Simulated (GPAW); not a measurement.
**How a calculation on FeCo (Pm-3m, 2 atoms in the cell) responds to its settings**

```xyz
2
Lattice="2.7760 0.0000 0.0000 0.0000 2.7760 0.0000 0.0000 0.0000 2.7760" Properties=species:S:1:pos:R:3 pbc="T T T"
Fe     0.0000     0.0000     0.0000
Co     1.3880     1.3880     1.3880
```
Moments meant for the start (each program seeds them in its own way; μB, in the order of the atoms Fe Co): 4.0 3.0.

Base run A: PBE, GPAW PAW datasets PBE (gpaw-data 1.0.1) run with GPAW 25.7.0, self-consistent single point.

Its settings: spinpol = true; mode = pw; ecut = 850 eV; xc = PBE; kpts = 10 10 10; mesh shift (steps) = 0 0 0; occupations.name = fermi-dirac; occupations.width = 0.1 eV; nbands = -8; convergence.forces = 0.001 eV/Å; symmetry.symmorphic = false; symmetry.tolerance = 0.0005; maxiter = 120.

The starting cell comes from a database of computed structures (which also holds hypothetical and non-ambient phases and stackings), without a prior relaxation at this level. Its lattice was rescaled by a random factor within 2.5 % of one. The magnetic order is the one reached from the typed start; others were not searched systematically. In the base run, with a pressure of about 19 GPa the cell is away from its equilibrium volume at this level.

ΔF is the free energy per atom less that of run A. 

```
run  kpts, occupations.width  ΔF (meV/atom)  pressure (GPa)  size of the net moment (μB/atom)  TS (meV/atom)  k-points
---  -----------------------  -------------  --------------  --------------------------------  -------------  --------
A           10 10 10, 0.1 eV           0.00           18.95                              2.22           23.5        56
B             7 7 7, 0.03 eV            7.2           18.13                              2.19            2.9        20
C              7 7 7, 0.1 eV           -5.2           18.02                              2.17           25.2        20
D              7 7 7, 0.3 eV         -120.4           16.77                              1.99          310.2        20
E             8 8 8, 0.03 eV           13.7           19.67                              2.26            2.6        35
F              8 8 8, 0.1 eV            2.9           19.07                              2.22           23.9        35
G              8 8 8, 0.3 eV         -115.6           17.00                              1.99          318.2        35
H          10 10 10, 0.03 eV           10.5           19.07                              2.23            2.0        56
I           10 10 10, 0.3 eV         -116.9           16.94                              1.99          315.7        56
J          11 11 11, 0.03 eV            9.4           18.17                              2.19            2.4        56
K           11 11 11, 0.1 eV          -1.62           18.32                              2.19           23.8        56
L           11 11 11, 0.3 eV         -117.6           16.89                              1.99          314.0        56
```

Run J against A: The free energy goes up by 9.4 meV/atom, the pressure goes from 18.95 to 18.17 GPa and the size of the net moment hardly changes (2.22 to 2.19 μB/atom).

Run E against A: The free energy rises by 13.7 meV/atom, the pressure goes from 18.95 to 19.67 GPa and the size of the net moment goes from 2.22 to 2.26 μB/atom.
